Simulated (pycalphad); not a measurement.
CALPHAD calculation (pycalphad, COST 507 light-alloy database (1999)), 1 atm. The database dates from 1999; later assessments differ in places, in temperatures and in the compounds included. Diffusion is slow at the low end, where real alloys seldom reach equilibrium.

Molar enthalpy of Ti-1.125Ta (wt.%) in equilibrium (SER reference):

```json
[
 {"T (°C)": "2577", "H (kJ/mol)": "112.07", "phases": "liquid"},
 {"T (°C)": "2457", "H (kJ/mol)": "106.51", "phases": "liquid"},
 {"T (°C)": "2337", "H (kJ/mol)": "100.96", "phases": "liquid"},
 {"T (°C)": "2217", "H (kJ/mol)": "95.41", "phases": "liquid"},
 {"T (°C)": "2097", "H (kJ/mol)": "89.86", "phases": "liquid"},
 {"T (°C)": "1977", "H (kJ/mol)": "84.30", "phases": "liquid"},
 {"T (°C)": "1857", "H (kJ/mol)": "78.75", "phases": "liquid"},
 {"T (°C)": "1737", "H (kJ/mol)": "73.20", "phases": "liquid"},
 {"T (°C)": "1697", "H (kJ/mol)": "71.35", "phases": "liquid"},
 {"T (°C)": "1657", "H (kJ/mol)": "55.42", "phases": "bcc"},
 {"T (°C)": "1617", "H (kJ/mol)": "53.92", "phases": "bcc"},
 {"T (°C)": "1497", "H (kJ/mol)": "49.59", "phases": "bcc"},
 {"T (°C)": "1377", "H (kJ/mol)": "45.46", "phases": "bcc"},
 {"T (°C)": "1257", "H (kJ/mol)": "41.51", "phases": "bcc"},
 {"T (°C)": "1137", "H (kJ/mol)": "37.72", "phases": "bcc"},
 {"T (°C)": "1017", "H (kJ/mol)": "34.06", "phases": "bcc"},
 {"T (°C)": "897", "H (kJ/mol)": "30.49", "phases": "bcc"},
 {"T (°C)": "777", "H (kJ/mol)": "22.36", "phases": "hcp"},
 {"T (°C)": "657", "H (kJ/mol)": "18.43", "phases": "hcp"},
 {"T (°C)": "537", "H (kJ/mol)": "14.63", "phases": "hcp"},
 {"T (°C)": "417", "H (kJ/mol)": "10.97", "phases": "hcp"},
 {"T (°C)": "297", "H (kJ/mol)": "7.44", "phases": "hcp"}
]
```

Cooling from 1697 °C to 1657 °C, across the freezing range, releases 15.9 kJ/mol, or 330 J/g. The slope is 46 J/(mol K) in the liquid and 37 J/(mol K) just below the solidus, where it includes any heat of precipitation. Liquidus 1672 °C, solidus 1670 °C. Changes were sought between steps of 40 K, so a narrower field can be missed.
